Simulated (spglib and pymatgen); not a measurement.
Simulated powder pattern, Fe Kα, λ = 1.93735 Å (kinematic, ideal powder, no thermal factors, no anomalous dispersion; the 14 strongest lines at most, above 1 %, up to 2θ = 90°):

| 2θ (°) | I/Imax (%) |
|---|---|
| 18.01 | 24 |
| 46.39 | 7.0 |
| 52.55 | 28 |
| 56.01 | 100 |
| 61.48 | 31 |
| 64.63 | 3.7 |
| 65.66 | 14 |
| 69.71 | 1.2 |
| 72.67 | 3.6 |
| 73.65 | 9.3 |
| 77.52 | 1.2 |
| 80.38 | 2.8 |
| 85.10 | 1.0 |
| 87.91 | 2.1 |

Task: Pick the candidate that matches the pattern.
A. Tb2Fe17C3, R-3m, hexagonal axes (No. 166), a = b = 8.6475 Å, c = 12.4979 Å, α = β = 90.00°, γ = 120.00°
B. Ce2Fe17C3, R-3m, hexagonal axes (No. 166), a = b = 8.7219 Å, c = 12.5008 Å, α = β = 90.00°, γ = 120.00°
C. Gd2Fe17C3, R-3m, hexagonal axes (No. 166), a = b = 8.6670 Å, c = 12.4670 Å, α = β = 90.00°, γ = 120.00°
D. V3Fe3C, Fd-3m, origin choice 1 (No. 227), a = b = c = 10.7200 Å, α = β = γ = 90.00°

Result: D, V3Fe3C, Fd-3m, origin choice 1 (No. 227), a = b = c = 10.7200 Å, α = β = γ = 90.00°

Other candidates: Ce2Fe17C3, DFT-relaxed, Materials Project mp-1191404; Tb2Fe17C3, DFT-relaxed, Materials Project mp-1191539; Gd2Fe17C3, DFT-relaxed, Materials Project mp-1191346.

Coordinates from mp-1193313 of the Materials Project (computed, not measured). Analysis: spglib and pymatgen, 0.01 Å.
